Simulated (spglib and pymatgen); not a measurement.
# RbEuSiS4 in P2₁2₁2₁

Space group P2₁2₁2₁ (No. 19); a = 6.4916 Å, b = 6.6706 Å, c = 17.2433 Å, α = 90.00°, β = 90.00°, γ = 90.00°

```tsv
atom	site	symmetry	x	y	z
Rb	4a	1	0.4849	0.0047	0.4671
Eu	4a	1	0.2913	0.0200	0.7261
Si	4a	1	0.7102	0.0121	0.1626
S	4a	1	0.0756	0.7465	0.3595
S	4a	1	0.1057	0.2516	0.3528
S	4a	1	0.4540	0.0089	0.0885
S	4a	1	0.6174	0.0559	0.2794
```

Q: How many optical modes are there at Γ, of which symmetry, and which show in IR and Raman spectra?

A: Point group 222, 28 atoms in the primitive cell, 84 modes. Γ = 21A + 21B1 + 21B2 + 21B3. Acoustic: B1 + B2 + B3. IR active: 20B1 + 20B2 + 20B3. Raman active: 21A + 20B1 + 20B2 + 20B3. Silent: none. (Labels as in phonopy's character tables, standard setting.)

The structure is the DFT-relaxed one (GGA, GGA+U or r2SCAN) of Materials Project entry mp-607479. Analysis: spglib and pymatgen, 0.01 Å.
